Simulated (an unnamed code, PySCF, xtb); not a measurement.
Isomers of C2H6O2Si: 1 is O=C(O)C[SiH3], 2 is COC(=O)[SiH3]; one conformer of each (the lowest of an xTB search), B3LYP-D3(BJ)/def2-TZVP minima.
Isomer 1 (charge 0, multiplicity 1, Z-matrix in Å and degrees):
```
C
H 1 1.0895
H 1 1.0905 2 109.60
C 1 1.4938 2 108.48 3 120.80
O 4 1.2041 1 125.80 2 28.26
O 4 1.3573 5 122.29 1 -178.03
H 6 0.9700 4 106.74 5 0.43
Si 1 1.8992 2 107.97 3 -117.29
H 8 1.4785 1 109.82 2 -61.15
H 8 1.4790 9 109.75 1 121.08
H 8 1.4805 9 109.69 10 120.37
```
Isomer 2 (charge 0, multiplicity 1):
```xyz
11

C     -2.027     0.011    -0.422
O     -0.640     0.371    -0.580
C      0.236    -0.295     0.201
O     -0.091    -1.145     0.992
Si     2.065     0.234    -0.063
H     -2.572     0.639    -1.120
H     -2.173    -1.043    -0.655
H     -2.352     0.198     0.601
H      2.806    -0.975    -0.479
H      2.566     0.711     1.243
H      2.183     1.295    -1.085
```

No zero-point or thermal terms.

Rows in STO-3G carry no dispersion term and start afresh at each structure.

Programs: unnamed code (Gaussian basis) for Hartree–Fock, density functionals and correlated methods; PySCF for STO-3G rows; xtb for the GFN methods. Values without a source in brackets are computed.

Q: One of these levels gives 0.806 eV for the electronic energy of isomer 2 less that of isomer 1. Name it.
A. GFN1-xTB
B. BLYP/def2-TZVPP
C. HF/STO-3G
D. PBE/def2-TZVPP

A: D, PBE/def2-TZVPP. The others give 0.496 (GFN1-xTB), 0.197 (HF/STO-3G), 0.687 (BLYP/def2-TZVPP)

The unnamed code is a quantum-chemistry and plane-wave program.
